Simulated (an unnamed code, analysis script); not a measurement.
Entries from a set of simulations; values are calculated unless marked as measured.

```
! title: Free-standing triangular Mn monolayer, spacing 3.048 Å: how near to magnetism
! method: PBE, PAW set soft_1; collinear runs at fixed total moment and in a field on the spins (and 4 further levels or steps)
! program: the unnamed code and analysis script 1
! settings of one run: cutoff 420 eV, 20×20×1 k-mesh, Fermi-Dirac occupations, smearing width 0.05 eV
! notes: Among the fixed moments, E(M) falls 2287 meV below the state without spin and is lowest near 4.286 μB on this grid. The cell was taken as built, with atoms unrelaxed. In doubt: the program’s search for lower states was switched off, so a lower magnetic state than those reached may exist.
! state of the free run: ferromagnetic
! net moment of the free run: 4.62 μB
! energy of the free run from the state without spin: -2322 meV a cell
! lowest of the fixed moments tried: M = 4.286 μB, -2287 meV
! dM/dB between 0 and 300 T: 0.165 μB a cell per 1000 T
CELL_PARAMETERS angstrom
3.04800 0.00000 0.00000
-1.52400 2.63964 0.00000
0.00000 0.00000 14.00000
ATOMIC_POSITIONS crystal
Mn 0.00000 0.00000 0.50000
```

Measured cost of this study's runs, whether or not they are used above (unnamed code, Mn, 1 atom, cutoff 420 eV), on shared hosts:

| run | level | k-mesh | hardware | runs | wall time |
| --- | --- | --- | --- | --- | --- |
| SCF | PBE, spin-polarised | 7×7×1 | 2 threads of Arm Neoverse V2 | 1 | 4.4 s |
| SCF, from a saved state | PBE, spin-polarised | 20×20×1 | 2 threads of Arm Neoverse V2 | 1 | 3.3 s |
| SCF | PBE | 20×20×1 | 1 thread of Arm Neoverse V2 | 2 | 2.6 to 2.8 s each |
| SCF | PBE, spin-polarised | 20×20×1 | 1 thread of Arm Neoverse V2 | 11 | 5.8 to 8.6 s each |

Each time is that of one step. Some steps read the files of earlier runs, which need not all be listed here.

[Logs and program files are shortened in this print: banners, set-up blocks, solver, clock and traceback lines can be left out without a mark of their own.]

[Logs are printed without paths, hosts, clocks, repeated set-up lines and the standing remarks that a program may print on its own settings, such as how far it seeks lower states.]

[Hosts, paths, dates, database ids (printed as entryN), source tags and the programs' standing remarks are cut or masked in the printed files.]
